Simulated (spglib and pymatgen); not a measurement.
```yaml
crystal:
  lattice:
    - [0.00000, 4.63059, 4.63059]
    - [4.63059, 0.00000, 4.63059]
    - [4.63059, 4.63059, 0.00000]
  atoms:
    - { symbol: Rb, position: [0.25000, 0.25000, 0.25000] }
    - { symbol: Rb, position: [0.75000, 0.75000, 0.75000] }
    - { symbol: Tl, position: [0.50000, 0.50000, 0.50000] }
    - { symbol: Rh, position: [0.00000, 0.00000, 0.00000] }
    - { symbol: F, position: [0.21850, 0.21850, 0.78150] }
    - { symbol: F, position: [0.78150, 0.78150, 0.21850] }
    - { symbol: F, position: [0.78150, 0.21850, 0.21850] }
    - { symbol: F, position: [0.21850, 0.78150, 0.78150] }
    - { symbol: F, position: [0.21850, 0.78150, 0.21850] }
    - { symbol: F, position: [0.78150, 0.21850, 0.78150] }
```

Task: Give the reciprocal lattice vectors (with 2π) and the volume of the Brillouin zone.

Result: rows in 1/Å:
```
-0.6784   0.6784   0.6784
 0.6784  -0.6784   0.6784
 0.6784   0.6784  -0.6784
```

Zone volume 1.249 Å⁻³.

Task: Reduce the Γ-centred 8×8×8 Monkhorst–Pack mesh by symmetry and time reversal: how many points are left?

Result: 29 of 512.

The structure is the DFT-relaxed one (GGA, GGA+U or r2SCAN) of Materials Project entry mp-1113861. (spglib and pymatgen; tolerance 0.01 Å.)
